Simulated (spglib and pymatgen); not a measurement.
Space group P6₃/mmc (No. 194); a = b = 7.0486 Å, c = 5.1776 Å, α = β = 90.00°, γ = 120.00°

```tsv
atom	site	symmetry	x	y	z
Pm	6h	mm2	0.1790	0.3580	0.2500
Au	2d	-6m2	0.6667	0.3333	0.2500
```

**Question.** List all atoms of the conventional cell.

**Answer.** 8 atoms, in fractional coordinates:

| atom | x | y | z |
|---|---|---|---|
| Pm | 0.1790 | 0.3580 | 0.2500 |
| Pm | 0.1790 | 0.8210 | 0.2500 |
| Pm | 0.3580 | 0.1790 | 0.7500 |
| Pm | 0.6420 | 0.8210 | 0.2500 |
| Pm | 0.8210 | 0.1790 | 0.7500 |
| Pm | 0.8210 | 0.6420 | 0.7500 |
| Au | 0.3333 | 0.6667 | 0.7500 |
| Au | 0.6667 | 0.3333 | 0.2500 |

The structure is the DFT-relaxed one (GGA, GGA+U or r2SCAN) of Materials Project entry mp-1186500. By spglib and pymatgen, symprec 0.01 Å.
